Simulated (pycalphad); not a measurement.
CALPHAD calculation (pycalphad, COST 507 light-alloy database (1999)), 1 atm. The data set is of 1999 and partly superseded.

Q: How does the equilibrium phase assembly of Sn-44.2Zn (at.%) change on cooling from 900 K to 300 K?

A: 
```
T (K)       phases above         phases below
-----  -----------------  -------------------
593.6             liquid    hcp (Zn) + liquid
471.7  hcp (Zn) + liquid  bct (Sn) + hcp (Zn)
```
Changes were sought between steps of 20 K, so a narrower field can be missed.
